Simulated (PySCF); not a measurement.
Gas-phase reaction: BH2Cl + 2 Cl ⇌ BCl3 + H2

Method: PySCF energies plus ideal-gas RRHO corrections (1 bar). † marks an energy on the PBE0/def2-TZVP geometry and frequencies; other levels use their own. Open shells (unrestricted): Cl (multiplicity 2); the rest are closed-shell singlets. Spin-orbit splitting is ignored; it lowers the true energy and changes the entropy of Cl. BH2Cl: computed as isolated molecules; such fragments, hydroxides, amides, oligomers or adducts are transient or little studied in the gas.

PBE0/def2-QZVP† gives ΔH°(298 K) = -570 kJ.

Task: What do ωB97X-V/def2-TZVP†, ωB97M-V/def2-TZVP†, PBE/def2-SVP give?

Result: ωB97X-V/def2-TZVP†: -567 kJ; ωB97M-V/def2-TZVP†: -579 kJ; PBE/def2-SVP: -607 kJ. For scale, ΔH°(298 K) is -570 kJ at this level, -579 kJ at ωB97M-V/def2-TZVP†, and runs from -687 to -361 kJ over the 20 levels computed.
